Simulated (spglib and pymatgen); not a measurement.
Space group C2/c (No. 15); a = 15.138 Å, b = 7.030 Å, c = 10.330 Å, α = γ = 90.00°, β = 121.78°

```json
[
 {"atom": "Yb", "site": "8f", "symmetry": "1", "x": "0.1428", "y": "0.3825", "z": "0.3392"},
 {"atom": "Yb", "site": "8f", "symmetry": "1", "x": "0.4596", "y": "0.2584", "z": "0.0422"},
 {"atom": "V", "site": "8f", "symmetry": "1", "x": "0.3181", "y": "0.4084", "z": "0.1929"},
 {"atom": "O", "site": "8f", "symmetry": "1", "x": "0.2007", "y": "0.3538", "z": "0.1755"},
 {"atom": "O", "site": "8f", "symmetry": "1", "x": "0.1974", "y": "0.0742", "z": "0.4433"},
 {"atom": "O", "site": "8f", "symmetry": "1", "x": "0.3834", "y": "0.2062", "z": "0.1832"},
 {"atom": "O", "site": "8f", "symmetry": "1", "x": "0.0904", "y": "0.0016", "z": "0.6323"},
 {"atom": "O", "site": "8f", "symmetry": "1", "x": "0.0131", "y": "0.4276", "z": "0.4130"}
]
```

Primitive lattice vectors (Å):
```
 7.5691  -3.5150   0.0000
 7.5691   3.5150   0.0000
-5.4409   0.0000   8.7809
```

Give the reciprocal lattice vectors (with 2π) and the volume of the Brillouin zone.

rows in 1/Å:
```
 0.4151  -0.8938   0.2572
 0.4151   0.8938   0.2572
 0.0000   0.0000   0.7156
```

Zone volume 0.5309 Å⁻³.

Reduce the Γ-centred 6×6×4 Monkhorst–Pack mesh by symmetry and time reversal: how many points are left?

47 of 144.

Coordinates from mp-1199587 of the Materials Project (computed, not measured). Worked out with spglib and pymatgen to 0.01 Å.
